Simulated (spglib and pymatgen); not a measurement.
This cell was written in a non-standard basis with a shifted origin.

```cif
data_Pm
_chemical_formula_sum 'Pm1'
_space_group_name_H-M_alt 'P 1'
_space_group_IT_number 1
_cell_length_a 6.32991
_cell_length_b 6.32991
_cell_length_c 3.65458
_cell_angle_alpha 30.000
_cell_angle_beta 30.000
_cell_angle_gamma 33.557
loop_
_space_group_symop_operation_xyz
  'x, y, z'
loop_
_atom_site_label
_atom_site_type_symbol
_atom_site_fract_x
_atom_site_fract_y
_atom_site_fract_z
_atom_site_occupancy
Pm1 Pm 0.77965 0.52850 0.89693 1
```

Determine the space group and list the independent atoms.

Cubic, point group m-3m, Pearson symbol cF4, fcc (Cu type) structure; the primitive cell holds 1 atom. Sites, in one of the equivalent choices of origin:

Space group Fm-3m (No. 225); a = 5.168 Å, b = 5.168 Å, c = 5.168 Å, α = 90.00°, β = 90.00°, γ = 90.00°

```
atom  site  symmetry       x       y       z
----  ----  --------  ------  ------  ------
Pm      4a      m-3m  0.0000  0.0000  0.0000
```

Structure: Materials Project mp-1186429, relaxed with DFT. Worked out with spglib and pymatgen to 0.01 Å.
